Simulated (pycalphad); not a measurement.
# Effect of Cu content in Mg-Al-Cu-Li

All values are pycalphad results on the COST 507 light-alloy database (1999) (1 atm), not direct measurements. The database dates from 1999; later assessments differ in places, in temperatures and in the compounds included. Not assessed as a whole: an extrapolation from subsystems, which can miss ternary compounds. Amounts are mole fractions of atoms.

Question: One of these alloys has its liquidus at 845 K, its solidus at 688 K, and holds HCP_A3 0.80, ALLI 0.14, QPHASE 0.05 at 375 K. Which?
A) Mg-9.61Al-0.25Cu-7.36Li (at.%)
B) Mg-9.61Al-0.33Cu-7.36Li (at.%)
C) Mg-9.61Al-0.99Cu-7.36Li (at.%)

Answer: C, Mg-9.61Al-0.99Cu-7.36Li (at.%). The others: Mg-9.61Al-0.25Cu-7.36Li (at.%), liquidus 850, solidus 678; Mg-9.61Al-0.33Cu-7.36Li (at.%), liquidus 850, solidus 679

Database names, with the compositions (at.%) that they take in these runs: QPHASE: Al 44 Mg 37 Cu 19; ALLI: Al 49-51 Li 49 Mg 0-2. HCP_A3 is hcp.
